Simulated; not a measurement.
# G0W0 on several functionals: Boron (R-3m, 12 atoms a cell)

Aim: G0W0 for Boron (R-3m, 12 atoms a cell) on several starting functionals, at one mesh, band count and screening cutoff.

Program: an electronic-structure code. Level of theory: G0W0 on several functionals, plane waves, PAW. Results are calculated unless marked as measured.

This is a report of a sequence of runs, with most program output left out.

In doubt: masses and optical values from hybrid runs of this build are listed as unsure, which bears on the screening that GW takes from such a start.

## 1. Starting point

It takes space group R-3m (No. 166, trigonal). Conventional cell: a = 4.918 Å, b = 4.918 Å, c = 12.581 Å, α = 90.00°, β = 90.00°, γ = 120.00°. Nearest to B lie 6 B at 1.67 to 1.81 Å. B has 5 B at 1.79 to 1.81 Å nearest.

The cell and positions come from the Crystallography Open Database and are kept as given unless a step says otherwise. The default PAW set here is soft_2. Its files were made with PBE.

## 2. G0W0 on LDA

G0W0 replaces the xc potential by the self-energy, built once from these orbitals. Only a window of levels is corrected, while the sums run over the empty bands that the input names.

This step: G0W0 on LDA, plane waves, PAW.

File input.yaml:

```yaml
crystal:
  lattice:
    - [2.45895, 1.4196754444, 4.1935]
    - [-2.45895, 1.4196754444, 4.1935]
    - [0.0, -2.8393508888, 4.1935]
  atoms:
    - { symbol: B, position: [0.01019, 0.65361, 0.01019] }
    - { symbol: B, position: [0.01019, 0.01019, 0.65361] }
    - { symbol: B, position: [0.65361, 0.01019, 0.01019] }
    - { symbol: B, position: [0.98981, 0.34639, 0.98981] }
    - { symbol: B, position: [0.34639, 0.98981, 0.98981] }
    - { symbol: B, position: [0.98981, 0.98981, 0.34639] }
    - { symbol: B, position: [0.22118, 0.6306, 0.22118] }
    - { symbol: B, position: [0.22118, 0.22118, 0.6306] }
    - { symbol: B, position: [0.6306, 0.22118, 0.22118] }
    - { symbol: B, position: [0.77882, 0.3694, 0.77882] }
    - { symbol: B, position: [0.3694, 0.77882, 0.77882] }
    - { symbol: B, position: [0.77882, 0.77882, 0.3694] }
kpoints:
  mp_grid: { grid: [4, 4, 4] }
hamiltonian:
  xc: lda
scf:
  occupations: { method: fixed }
gw:
  n_empty_bands: 564
  ecut_chi: 200.0
  qp_bands: [v4, c4]
  qp_kpoints: band_edges
  screening: { model: contour_deformation }
```

Launch:

```
$ dft run input.yaml --threads 3 --pin off --max-ram 64512MiB --backend cuda --events-out ev --progress --plain --runs-dir out --devices 1 --max-vram 24GiB  # rebuilt from the run's record
```

Wall time 19 s (1 × NVIDIA H100 80GB HBM3 (shared by 3 runs) with 3 threads of AMD EPYC 7R13 (Zen 3), shared host); peak memory 2 GiB; 34 s of CPU time.

Numbers from this step:

```yaml
bands_summed: 582
rpa_eps_infinity_on_this_mesh_eigenvalues: 7.469, 10.25, 10.25
plane_waves_in_the_screening_matrix: 549
q_points_in_the_mesh: 64
g0w0_gap_on_the_mesh: 1.932 eV
k_of_the_valence_top: -0.5, -0.5, -0.5
k_of_the_conduction_bottom: 0, 0, 0
starting_gap_on_the_mesh: 1.442 eV
z_at_the_valence_top: 0.7913
z_at_the_conduction_bottom: 0.8042
least_direct_g0w0_gap_on_the_computed_points: 2.307 eV
```

The gap on the mesh goes from 1.44 eV to 1.93 eV, a correction of +0.49 eV. Between the two edge states, bare exchange in place of the xc potential would open the gap by 4.86 eV, and correlation takes back 4.37 eV.

## 3. G0W0 on HSE06

One-shot GW remembers its start. Another functional's orbitals and levels show by how much.

This step: G0W0 on HSE06, plane waves, PAW.

Changes to input.yaml since step 2:

```diff
@@ -21,3 +21,3 @@
 hamiltonian:
-  xc: lda
+  xc: hse06
 scf:
```

It took 58 s on 1 × NVIDIA H100 80GB HBM3 (shared by 3 runs) with 3 threads; peak memory 2.2 GiB; 87 s of CPU time.

This step gave:

```
bands summed                                 : 582
RPA ε∞ on this mesh (eigenvalues)            : 6.245, 8.259, 8.259
plane waves in the screening matrix          : 549
q-points in the mesh                         : 64
G0W0 gap on the mesh                         : 2.167 eV
k of the valence top                         : -0.5, -0.5, -0.5
k of the conduction bottom                   : 0, 0, 0
starting gap on the mesh                     : 2.011 eV
Z at the valence top                         : 0.8138
Z at the conduction bottom                   : 0.8254
least direct G0W0 gap on the computed points : 2.549 eV
```

Against the run with 4×4×4 mesh, 564 empty bands, screening to 200 eV on LDA, the gap moves by +0.23 eV, while the start moved by +0.57 eV.

## 4. G0W0 on PBE0

This step: G0W0 on PBE0, plane waves, PAW.

Changes to input.yaml since step 3:

```diff
@@ -21,3 +21,3 @@
 hamiltonian:
-  xc: hse06
+  xc: pbe0
 scf:
```

It took 87 s on 1 × NVIDIA H100 80GB HBM3 (shared by 3 runs) with 3 threads; peak memory 2.2 GiB; 1.8 min of CPU time.

Numbers from this step:

```
bands summed                                 : 582
RPA ε∞ on this mesh (eigenvalues)            : 5.770, 7.459, 7.459
plane waves in the screening matrix          : 549
G0W0 gap on the mesh                         : 2.285 eV
k of the valence top                         : -0.5, -0.5, -0.5
k of the conduction bottom                   : 0, 0, 0
starting gap on the mesh                     : 2.676 eV
least direct G0W0 gap on the computed points : 2.671 eV
```

Against the run with 4×4×4 mesh, 564 empty bands, screening to 200 eV on HSE06, the gap moves by +0.12 eV, while the start moved by +0.67 eV.

## 5. The starts together

All on the 4×4×4 mesh with 564 empty bands and screening to 200 eV. Times are wall times on 1 × NVIDIA H100 80GB HBM3 (shared by 3 runs) with 3 threads of AMD EPYC 7R13 (Zen 3), shared host, good to a factor of about two.

| start | starting gap (eV) | shift (eV) | G0W0 gap (eV) | RPA ε∞ (harmonic mean) | Z (valence, conduction) | time |
| --- | --- | --- | --- | --- | --- | --- |
| LDA | 1.44 | +0.49 | 1.93 | 9.12 | 0.79, 0.80 | 19 s |
| HSE06 | 2.01 | +0.16 | 2.17 | 7.46 | 0.81, 0.83 | 58 s |
| PBE0 | 2.68 | −0.39 | 2.28 | 6.80 | 0.82, 0.83 | 87 s |

How the two edges are built up, in eV (the quasiparticle level is the starting level plus Σx plus Σc less Vxc):

| run | edge | start | Σx | Σc | Vxc | Z | QP |
| --- | --- | --- | --- | --- | --- | --- | --- |
| LDA | valence top | 8.73 | -15.38 | 0.57 | -14.57 | 0.79 | 8.49 |
| LDA | conduction bottom | 10.17 | -8.19 | -3.80 | -12.24 | 0.80 | 10.42 |
| HSE06 | valence top | 8.66 | -15.44 | 0.63 | -14.57 | 0.81 | 8.42 |
| HSE06 | conduction bottom | 10.67 | -7.89 | -3.70 | -11.50 | 0.83 | 10.58 |
| PBE0 | valence top | 8.32 | -15.46 | 0.59 | -14.91 | 0.82 | 8.36 |
| PBE0 | conduction bottom | 11.00 | -7.83 | -3.65 | -11.13 | 0.83 | 10.64 |

For a hybrid start, Vxc holds its share of exact exchange.

## 6. Results

| Property | Result |
| --- | --- |
| G0W0@LDA | 1.93 eV (start 1.44 eV) |
| G0W0@HSE06 | 2.17 eV (start 2.01 eV) |
| G0W0@PBE0 | 2.28 eV (start 2.68 eV) |
| known limits | not at the basis limit |

In words: The starting gaps span 1.23 eV and the G0W0 gaps 0.35 eV. Between LDA and PBE0, 0.35 eV of the 1.23 eV survives, 29 %. PBE0 screens less than LDA (ε∞ 6.80 against 9.12). Of the 0.35 eV by which its G0W0 gap is higher, the correlation part gives +0.13 eV, and exchange with the one-particle terms, which follow the orbitals, +0.23 eV. On PBE0 the correction is negative: that start lies above its own G0W0 value. The smallest correction, +0.16 eV, is on HSE06, the start nearest to reproducing itself. Bands and cutoff are finite, so the gap is not at the basis limit. The miss can reach some tenths of an eV and take either sign; the mesh is an error of its own. The program warns that the mesh is coarse for exact exchange, which bears on the hybrid start's gap.

[Paths, hosts, dates, memory and timing lines, banners, echoed tables and standing remarks are left out of the program output.]

[Logs are printed without paths, hosts, clocks, repeated set-up lines and the standing remarks that a program may print on its own settings, such as how far it seeks lower states.]

[Runs of the session that timed out or met a known fault of the program may be left out.]

[Cells called generated may have been cut or substituted from an entry of the Crystallography Open Database or the Materials Project.]

[Hosts, paths, dates, database ids (printed as entryN), source tags and the programs' standing remarks are cut or masked in the printed files.]
